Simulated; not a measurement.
Input and output of a self-consistent single point for Cs₂BiAuF₆ (Fm-3m, 10 atoms in the cell) (unnamed code).

Computed with HSE06, default PAW files made with PBE (plane waves; the unnamed code).

```
CELL_PARAMETERS angstrom
      0.00000     4.87162     4.87162
      4.87162     0.00000     4.87162
      4.87162     4.87162     0.00000
ATOMIC_POSITIONS crystal
  Cs 0.75000 0.75000 0.75000
  Cs 0.25000 0.25000 0.25000
  Bi 0.00000 0.00000 0.00000
  Au 0.50000 0.50000 0.50000
  F  0.76264 0.23736 0.23736
  F  0.23736 0.76264 0.76264
  F  0.23736 0.76264 0.23736
  F  0.76264 0.23736 0.76264
  F  0.23736 0.23736 0.76264
  F  0.76264 0.76264 0.23736
```

Reference input (self-consistent single point, DFT, HSE06, plane waves, default PAW files made with PBE): basis.ecutwfc = 420 eV; kpoints.mp_grid.grid = 3 3 3; hamiltonian.xc = hse06; hamiltonian.pseudopotentials = {kind: paw} (the program's default PAW files); scf.occupations.method = fixed. This run's input differs from it in these lines:

Input for the unnamed code:
```diff
@@ -20,3 +20,3 @@
 kpoints:
-  mp_grid: { grid: [3, 3, 3] }
+  mp_grid: { grid: [4, 4, 4] }
 hamiltonian:
```

The program printed (abridged):

```
   [... inner SCF lines left out ...]
SCF 1 stopped early in 4 iterations: F = -41742.035787 eV  dr2 = 3.75e-5
Functional: x = pbe(κ = 0.804, μ = 0.2195149727645171) + 0.25 (exact − pbe) at short range (hse, ω = 0.20786987370883472 Å⁻¹), c = pbe(β = 0.06672455060314922); HSE06 as pw.x's `hse` composes it (authors' and Libxc's form: `xc: wpbeh`)
Exchange kernel: α = 0.2500, screened, ω = 0.2079 Å⁻¹, Wigner–Seitz truncation, v(0) = 1046.9022 eV·Å³, q-mesh 4×4×4, nearest image of the exchange supercell L = 27.56 Å, pair-density grid 30×30×30, without the augmentation charges, whose exchange [...]
SCF 2 stopped early in 6 iterations: F = -41756.910116 eV  dr2 = 1.58e-5
hybrid outer 1: dexx = +4.337e-2 eV, tail = 1.28e-4 eV
Exchange kernel: α = 0.2500, screened, ω = 0.2079 Å⁻¹, Wigner–Seitz truncation, v(0) = 1046.9022 eV·Å³, q-mesh 4×4×4, nearest image of the exchange supercell L = 27.56 Å, pair-density grid 30×30×30, without the augmentation charges, whose exchange [...]
SCF 3 converged in 4 iterations: F = -41756.910396 eV  dr2 = 1.92e-9
hybrid outer 2: dexx = +1.826e-6 eV, tail = 4.95e-8 eV, Δε = 5.17e-3 eV (about 1.22e-4 eV left of the loop's levels), ΔF = 7.59e-3 eV/Å (tail 8.39e-4)
hybrid SCF converged: 2 outer / 10 inner (+4 warm-up), last move |dexx| = 1.83e-6 eV, tail = 4.95e-8 eV
Stability not checked (fock_operator)
Free energy (F): -41756.910396 eV
Frozen-core exchange: fock
Internal energy: -41756.910396 eV  (E = F + TS)
E sigma→0 (E₀):  -41756.910396 eV
Fermi energy:    3.869799 eV
--- Forces (eV/Å), atoms counted from 1 ---
  atom   1  Cs    -0.00000000    -0.00000000     0.00000000
  atom   2  Cs    -0.00000000     0.00000000     0.00000000
  atom   3  Bi     0.00000000     0.00000000     0.00000000
  atom   4  Au     0.00000000    -0.00000000    -0.00000000
   [... lines left out ...]
  atom  10  F      0.00000000    -0.00000000     0.49274284
--- Stress (GPa, compression-positive) ---
       -2.959547       0.000000       0.000000
        0.000000      -2.959547      -0.000000
        0.000000      -0.000000      -2.959547
  P = ⅓ Tr σ = -2.9595 GPa (-29.595 kbar)
  The stress holds the Pulay correction. Without it, at fixed plane waves, as pw.x and ABINIT print it: P = -3.1309 GPa
```

The run converged, with 14 iterations in all over 3 SCF loops. Against the reference run the free energy stays essentially unchanged (within 1 meV/atom), the pressure stays at -2.96 GPa, the largest force stays at 0.493 eV/Å and the gap on the mesh goes from 3.297 to 2.859 eV.

The starting cell comes from a database of computed structures (which also holds hypothetical and non-ambient phases and stackings), without a prior relaxation at this level. Its lattice was rescaled by a random factor within 2.5 % of one. Spin-orbit coupling is off. The unnamed code's pressure includes its estimate of the finite-basis (Pulay) stress.

Cost on one core of a shared machine: roughly 4 min.
